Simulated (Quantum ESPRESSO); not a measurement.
Output of a Quantum ESPRESSO run (abridged):

```
     G-vector sticks info
     --------------------
     sticks:   dense  smooth     PW     G-vecs:    dense   smooth      PW
     Sum         757     595    187                26403    18785    3127

     bravais-lattice index     =            0
     lattice parameter (alat)  =       7.4281  a.u.
     unit-cell volume          =     551.9052 (a.u.)^3
     number of atoms/cell      =            5
     number of atomic types    =            2
     number of electrons       =        40.00
     number of Kohn-Sham states=           24
     kinetic-energy cutoff     =      40.0000  Ry
     charge density cutoff     =     200.0000  Ry
     scf convergence threshold =      1.0E-11
     mixing beta               =       0.7000
     number of iterations used =            8  plain     mixing
     Exchange-correlation= SLA  PW   PBE  PBE
                           (   1   4   3   4   0   0   0)

     crystal axes: (cart. coord. in units of alat)
               a(1) = (   1.000000   0.000000   0.000000 )
               a(2) = (  -0.500000   0.866025   0.000000 )
               a(3) = (   0.000000   0.000000   1.554895 )

     reciprocal axes: (cart. coord. in units 2 pi/alat)
               b(1) = (  1.000000  0.577350 -0.000000 )
               b(2) = (  0.000000  1.154701  0.000000 )
               b(3) = (  0.000000 -0.000000  0.643130 )

     ./la_pbe_v1.uspp.F.UPF
     Pseudo is Ultrasoft + core correction, Zval = 11.0
     Using radial grid of  995 points,  8 beta functions with:
     Q(r) pseudized with  8 coefficients,  rinner =    1.700   1.700   1.700
                                                       1.700   1.700   1.700
                                                       1.700

     ./o_pbe_v1.2.uspp.F.UPF
     Pseudo is Ultrasoft + core correction, Zval =  6.0
     Using radial grid of  737 points,  5 beta functions with:
     Q(r) pseudized with  8 coefficients,  rinner =    0.900   0.900   0.900
   [... lines left out ...]
         5        O      tau(   5) = (   0.0008450  -0.0007967  -0.0025376  )

   Crystallographic axes

     site n.     atom                  positions (cryst. coord.)
         1        La     tau(   1) = (  0.6659100  0.3355480  0.7571280  )
         2        La     tau(   2) = (  0.3244120  0.6562180  0.2464500  )
         3        O      tau(   3) = (  0.6729510  0.3360020  0.3514510  )
         4        O      tau(   4) = (  0.3363420  0.6731520  0.6466030  )
         5        O      tau(   5) = (  0.0003850 -0.0009200 -0.0016320  )

     number of k points=    76  Fermi-Dirac smearing, width (Ry)=  0.0015
                       cart. coord. in units 2pi/alat
        k(    1) = (   0.0000000   0.0000000   0.0000000), wk =   0.0138889
        k(    2) = (   0.0000000   0.0000000   0.1607826), wk =   0.0277778
        k(    3) = (   0.0000000   0.0000000  -0.3215651), wk =   0.0138889
   [... 73 lines left out ...]

     Dense  grid:    26403 G-vectors     FFT dimensions: (  36,  36,  54)

     Smooth grid:    18785 G-vectors     FFT dimensions: (  30,  30,  48)

     Initial potential from superposition of free atoms

     starting charge      39.9359, renormalised to      40.0000

     negative rho (up, down):  1.379E-01 0.000E+00
     Self-consistent Calculation

     iteration #  1     ecut=    40.00 Ry     beta= 0.70
     Davidson diagonalization with overlap

---- Real-time Memory Report at c_bands before calling an iterative solver
           281 MiB given to the printing process from OS
            99 MiB allocation reported by mallinfo(arena+hblkhd)
------------------
     ethr =  1.00E-02,  avg # of iterations =  2.0

     negative rho (up, down):  1.369E-01 0.000E+00

     total energy              =    -301.85606519 Ry
     estimated scf accuracy    <       1.83164273 Ry

     iteration #  2     ecut=    40.00 Ry     beta= 0.70
     Davidson diagonalization with overlap

---- Real-time Memory Report at c_bands before calling an iterative solver
           357 MiB given to the printing process from OS
           112 MiB allocation reported by mallinfo(arena+hblkhd)
------------------
     ethr =  4.58E-03,  avg # of iterations =  5.8

     negative rho (up, down):  5.047E-02 0.000E+00

     total energy              =    -300.86682889 Ry
   [... lines left out ...]
     estimated scf accuracy    <       0.11785743 Ry

   [... 13 blocks of this kind left out ...]

     iteration # 17     ecut=    40.00 Ry     beta= 0.70
     Davidson diagonalization with overlap

---- Real-time Memory Report at c_bands before calling an iterative solver
           363 MiB given to the printing process from OS
           117 MiB allocation reported by mallinfo(arena+hblkhd)
------------------
     ethr =  1.14E-12,  avg # of iterations =  2.8

     negative rho (up, down):  9.862E-02 0.000E+00

     total energy              =    -302.84738161 Ry
     estimated scf accuracy    <          1.4E-10 Ry

     iteration # 18     ecut=    40.00 Ry     beta= 0.70
     Davidson diagonalization with overlap

---- Real-time Memory Report at c_bands before calling an iterative solver
           363 MiB given to the printing process from OS
           117 MiB allocation reported by mallinfo(arena+hblkhd)
------------------
     ethr =  3.54E-13,  avg # of iterations =  3.7

     negative rho (up, down):  9.862E-02 0.000E+00
     End of self-consistent calculation

          k = 0.0000 0.0000 0.0000 (  2357 PWs)   bands (ev):

   -19.9795 -19.7384  -6.9712  -5.7239  -5.3223  -3.4156  -3.3742  -3.1704
    -3.1583  -3.0612  -2.3212   7.5101   7.5232   7.7231   7.7656   7.8600
     8.2427   9.5069   9.5524   9.7956  14.3181  14.5265  14.5544  15.1030

     occupation numbers
     1.0000   1.0000   1.0000   1.0000   1.0000   1.0000   1.0000   1.0000
     1.0000   1.0000   1.0000   1.0000   1.0000   1.0000   1.0000   1.0000
     1.0000   1.0000   1.0000   1.0000   0.0000   0.0000   0.0000   0.0000

          k = 0.0000 0.0000 0.1608 (  2351 PWs)   bands (ev):

   -19.9458 -19.7744  -6.8803  -5.7207  -5.4879  -3.3835  -3.3481  -3.2054
    -3.1864  -2.9503  -2.3271   7.2949   7.3294   7.4932   7.9245   7.9553
     8.6227   9.4956   9.5562   9.5919  14.4757  14.6113  14.6403  15.2461

     occupation numbers
     1.0000   1.0000   1.0000   1.0000   1.0000   1.0000   1.0000   1.0000
     1.0000   1.0000   1.0000   1.0000   1.0000   1.0000   1.0000   1.0000
     1.0000   1.0000   1.0000   1.0000   0.0000   0.0000   0.0000   0.0000

   [... 74 blocks of this kind left out ...]

     the Fermi energy is    11.0493 ev

!    total energy              =    -302.84738161 Ry
     estimated scf accuracy    <          4.5E-12 Ry
     smearing contrib. (-TS)   =       0.00000000 Ry
     internal energy E=F+TS    =    -302.84738161 Ry

     The total energy is F=E-TS. E is the sum of the following terms:
     one-electron contribution =     -25.46849064 Ry
     hartree contribution      =      39.39115389 Ry
     xc contribution           =    -120.84884699 Ry
     ewald contribution        =    -195.92119786 Ry

     convergence has been achieved in  18 iterations

     negative rho (up, down):  9.862E-02 0.000E+00

     Forces acting on atoms (cartesian axes, Ry/au):

     atom    1 type  1   force =     0.00161234    0.00118155   -0.00664845
     atom    2 type  1   force =     0.00728585    0.01086840    0.00191357
     atom    3 type  2   force =    -0.00918513   -0.00784904    0.00382950
     atom    4 type  2   force =    -0.00033823   -0.00602015    0.00044319
     atom    5 type  2   force =     0.00062517    0.00181924    0.00046219

     Total force =     0.020595     Total SCF correction =     0.000000

     negative rho (up, down):  9.862E-02 0.000E+00
          total   stress  (Ry/bohr**3)                   (kbar)     P=       21.15
   0.00017622   0.00002393  -0.00001136           25.92        3.52       -1.67
   0.00002393   0.00011757  -0.00002132            3.52       17.29       -3.14
  -0.00001136  -0.00002132   0.00013752           -1.67       -3.14       20.23

   JOB DONE.
```

Q: Write an input that gives this output.

A: Other spellings and defaults could give the same log, and not every line can be read from it. The input that was run (DFT, PBE, plane waves, GBRV 1.5 ultrasoft (PBE) pseudopotentials):

```fortran
&control
    calculation = 'scf'
    prefix = 'pwscf'
    outdir = './work'
    pseudo_dir = './'
    verbosity = 'high'
    tprnfor = .true.
    tstress = .true.
/
&system
    ibrav = 0
    nat = 5
    ntyp = 2
    ecutwfc = 40
    ecutrho = 200
    occupations = 'smearing'
    smearing = 'fd'
    degauss = 0.00147
/
&electrons
    conv_thr = 1.0e-11
/
ATOMIC_SPECIES
La   138.9055  la_pbe_v1.uspp.F.UPF
O     15.9990  o_pbe_v1.2.uspp.F.UPF
CELL_PARAMETERS angstrom
   3.930780000     0.000000000     0.000000000
  -1.965390000     3.404155000     0.000000000
   0.000000000     0.000000000     6.111950000
ATOMIC_POSITIONS alat
La    0.498136000    0.290593063    1.177254509
La   -0.003697000    0.568301402    0.383203862
O     0.504950000    0.290986239    0.546469388
O    -0.000234000    0.582966675    1.005399744
O     0.000845000   -0.000796743   -0.002537589
K_POINTS automatic
6 6 4  0 0 0
```

The starting cell comes from a database of computed structures (which also holds hypothetical and non-ambient phases and stackings), without a prior relaxation at this level. Its atoms were displaced at random from the sites of space group no. 164.
